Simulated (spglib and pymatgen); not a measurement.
Space group P-62m (No. 189); a = b = 7.140 Å, c = 4.053 Å, α = β = 90.00°, γ = 120.00°

| atom | site | symmetry | x | y | z |
|---|---|---|---|---|---|
| Tb | 3g | m2m | 0.4172 | 0.4172 | 0.5000 |
| Al | 3f | m2m | 0.0000 | 0.2344 | 0.0000 |
| Pd | 2c | -6.. | 0.3333 | 0.6667 | 0.0000 |
| Pd | 1b | -62m | 0.0000 | 0.0000 | 0.5000 |

In a 2×2×2 supercell of the conventional cell, repeated periodically, the Pd atom at (0.0000, 0.0000, 0.5000) of the first cell is replaced by Sc; no atom relaxes.

**Question.** Which space group has the crystal after this change?

**Answer.** Hexagonal, point group -6m2 (order 12, from 12), Pearson symbol hP72. (No energy is implied.) Sites in one of the equivalent settings:

Space group P-62m (No. 189); a = 14.2801 Å, b = 14.2801 Å, c = 8.1068 Å, α = 90.00°, β = 90.00°, γ = 120.00°

| atom | site | symmetry | x | y | z |
|---|---|---|---|---|---|
| Tb | 3f | m2m | 0.0000 | 0.2914 | 0.0000 |
| Tb | 3g | m2m | 0.7086 | 0.7086 | 0.5000 |
| Tb | 3f | m2m | 0.2086 | 0.2086 | 0.0000 |
| Tb | 3g | m2m | 0.2086 | 0.2086 | 0.5000 |
| Tb | 6j | m.. | 0.2914 | 0.5000 | 0.0000 |
| Tb | 6k | m.. | 0.2914 | 0.5000 | 0.5000 |
| Al | 6i | ..m | 0.3828 | 0.3828 | 0.2500 |
| Al | 12l | 1 | 0.1172 | 0.5000 | 0.2500 |
| Al | 6i | ..m | 0.8828 | 0.8828 | 0.2500 |
| Pd | 12l | 1 | 0.1667 | 0.3333 | 0.2500 |
| Pd | 4h | 3.. | 0.3333 | 0.6667 | 0.2500 |
| Sc | 1a | -62m | 0.0000 | 0.0000 | 0.0000 |
| Pd | 1b | -62m | 0.0000 | 0.0000 | 0.5000 |
| Pd | 3f | m2m | 0.0000 | 0.5000 | 0.0000 |
| Pd | 3g | m2m | 0.5000 | 0.5000 | 0.5000 |

Coordinates from mp-3197 of the Materials Project (computed, not measured). (spglib and pymatgen; tolerance 0.01 Å.)
